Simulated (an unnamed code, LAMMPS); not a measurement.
## Finding the fault: liquid (Cs,Li)Cl at 1300 K (106 atoms)

Program: the unnamed code. The cell: 12 Cs, 41 Li and 53 Cl.

input.yaml

```yaml
crystal:
  lattice:
    - [14.9841, 0.0, 0.0]
    - [0.0, 14.9841, 0.0]
    - [0.0, 0.0, 14.9841]
  atoms:
    - { symbol: Cs, position: [0.69921, 0.37346, 0.36924] }
    - { symbol: Cs, position: [0.62278, 0.06319, 0.27169] }
    - { symbol: Cs, position: [0.32503, 0.96538, 0.355] }
    - { symbol: Cs, position: [0.90774, 0.9315, 0.83064] }
    - { symbol: Cs, position: [0.31594, 0.75295, 0.03571] }
    - { symbol: Cs, position: [0.93235, 0.78984, 0.56914] }
    - { symbol: Cs, position: [0.55162, 0.80652, 0.40064] }
    - { symbol: Cs, position: [0.11305, 0.04752, 0.5452] }
    - { symbol: Cs, position: [0.69247, 0.75454, 0.71473] }
    - { symbol: Cs, position: [0.13122, 0.6079, 0.77151] }
    - { symbol: Cs, position: [0.34333, 0.34434, 0.43255] }
    - { symbol: Cs, position: [0.06497, 0.09185, 0.9797] }
    - { symbol: Li, position: [0.78565, 0.607, 0.15635] }
    - { symbol: Li, position: [0.73593, 0.23655, 0.82672] }
    - { symbol: Li, position: [0.39257, 0.08908, 0.56773] }
    - { symbol: Li, position: [0.42954, 0.87339, 0.62196] }
    - { symbol: Li, position: [0.11236, 0.62042, 0.0357] }
    - { symbol: Li, position: [0.36381, 0.46626, 0.78852] }
    [... 82 atom lines left out ...]
    - { symbol: Cl, position: [0.82509, 0.93765, 0.65311] }
    - { symbol: Cl, position: [0.3512, 0.05493, 0.76994] }
    - { symbol: Cl, position: [0.68527, 0.56458, 0.98358] }
    - { symbol: Cl, position: [0.1313, 0.88021, 0.43474] }
    - { symbol: Cl, position: [0.63572, 0.49879, 0.68457] }
    - { symbol: Cl, position: [0.72642, 0.58913, 0.29669] }
kpoints:
  mp_grid: { grid: [1, 1, 1] }
hamiltonian:
  xc: scan0x
scf:
  occupations: { method: fermi_dirac, width: 0.05 }
  max_iter: 100
output:
  forces: true
```

Run with:

```console
dft run input.yaml --threads 8 --pin off --max-ram 15872MiB --backend cpu --events-out ev --progress --plain --runs-dir out
```

The log of the run:

```text
Error: YAML parse error: error: line 116 column 7: hamiltonian.xc: unknown variant `scan0x`, expected one of `lda`, `lda-pw`, `pw92`, `pbe`, `pbesol`, `rpbe`, `revpbe`, `blyp`, `pbe0`, `revpbe0`, `b3lyp`, `b3lyp5`, `hse06`, `wpbeh`, `hiss`, `lc_wpbe`, `cam_b3lyp`, `hf`, `r2scan`, `r2scanh`, `r2scan0`, `r2scan50`
   --> <input>:116:7
    |
114 |   mp_grid: { grid: [1, 1, 1] }
115 | hamiltonian:
116 |   xc: scan0x
    |       ^ hamiltonian.xc: unknown variant `scan0x`, expected one of `lda`, `lda-pw`, `pw92`, `pbe`, `pbesol`, `rpbe`, `revpbe`, `blyp`, `pbe0`, `revpbe0`, `b3lyp`, `b3lyp5`, `hse06`, `wpbeh`, `hiss`, `lc_wpbe`, `cam_b3lyp`, `hf`, `r2scan`, `r2scanh`, `r2scan0`, `r2scan50`
117 | scf:
118 |   occupations: { method: fermi_dirac, width: 0.05 }
    |
```

Run time: 0.06 s. Hardware: 8 threads of AMD EPYC 7R43, shared host; peak memory 0.028 GiB.

Q: Name the fault and the fix.

An unknown functional: hamiltonian.xc = "scan0x".

The fix is to type the functional by a name that the program lists.

The program refused it before any cycle.

[Logs are printed without paths, hosts, clocks, repeated set-up lines and the standing remarks that a program may print on its own settings, such as how far it seeks lower states.]

[Hosts, paths, dates, database ids (printed as entryN), source tags and the programs' standing remarks are cut or masked in the printed files.]
